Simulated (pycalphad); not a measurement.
CALPHAD calculation (pycalphad, COST 507 light-alloy database (1999)), 1 atm. These are 1990s assessments: newer ones move some temperatures and phases. Phase fractions are per mole of atoms.

### Question
Compare equilibrium and Scheil-Gulliver solidification of Al-35.1Zn (at.%).

### Answer
Both start at the liquidus, 824 K. In full equilibrium the last liquid goes at 727 K (range 97 K), and at 725 K the alloy holds FCC_A1. With no diffusion in the solid (Scheil-Gulliver, steps of 2 K) the liquid lasts to an invariant point at 654 K (range 170 K), where the last 0.16 of it freezes; the solid then holds FCC_A1 0.88, HCP_ZN 0.12.

```tsv
last step ahead of the change, T (K)	liquid left there	liquid composition there (at.%)	solids forming below it
824	1.00	35.1 Zn	FCC_A1
654	0.16	88.3 Zn	FCC_A1 + HCP_ZN
```
Solids once formed stay as they are in this model, so peritectic reactions do not proceed; the changes are located to one step.

FCC_A1 is fcc; HCP_ZN is hcp (Zn).
